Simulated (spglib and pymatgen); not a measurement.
Space group Cmcm (No. 63); a = 4.314 Å, b = 16.981 Å, c = 4.185 Å, α = β = γ = 90.00°

```csv
atom,site,symmetry,x,y,z
Eu,4c,m2m,0.0000,0.1078,0.2500
Ni,4c,m2m,0.0000,0.3190,0.2500
Ge,4c,m2m,0.0000,0.4563,0.2500
Ge,4c,m2m,0.0000,0.2496,0.7500
```

Problem. List all atoms of the conventional cell.

Solution. 16 atoms, in fractional coordinates:

```json
[
 {"atom": "Eu", "x": "0.0000", "y": "0.1078", "z": "0.2500"},
 {"atom": "Eu", "x": "0.0000", "y": "0.8922", "z": "0.7500"},
 {"atom": "Eu", "x": "0.5000", "y": "0.3922", "z": "0.7500"},
 {"atom": "Eu", "x": "0.5000", "y": "0.6078", "z": "0.2500"},
 {"atom": "Ni", "x": "0.0000", "y": "0.3190", "z": "0.2500"},
 {"atom": "Ni", "x": "0.0000", "y": "0.6810", "z": "0.7500"},
 {"atom": "Ni", "x": "0.5000", "y": "0.1810", "z": "0.7500"},
 {"atom": "Ni", "x": "0.5000", "y": "0.8190", "z": "0.2500"},
 {"atom": "Ge", "x": "0.0000", "y": "0.4563", "z": "0.2500"},
 {"atom": "Ge", "x": "0.0000", "y": "0.5437", "z": "0.7500"},
 {"atom": "Ge", "x": "0.5000", "y": "0.0437", "z": "0.7500"},
 {"atom": "Ge", "x": "0.5000", "y": "0.9563", "z": "0.2500"},
 {"atom": "Ge", "x": "0.0000", "y": "0.2496", "z": "0.7500"},
 {"atom": "Ge", "x": "0.0000", "y": "0.7504", "z": "0.2500"},
 {"atom": "Ge", "x": "0.5000", "y": "0.2504", "z": "0.2500"},
 {"atom": "Ge", "x": "0.5000", "y": "0.7496", "z": "0.7500"}
]
```

The structure is the DFT-relaxed one (GGA, GGA+U or r2SCAN) of Materials Project entry mp-1080556. Worked out with spglib and pymatgen to 0.01 Å.
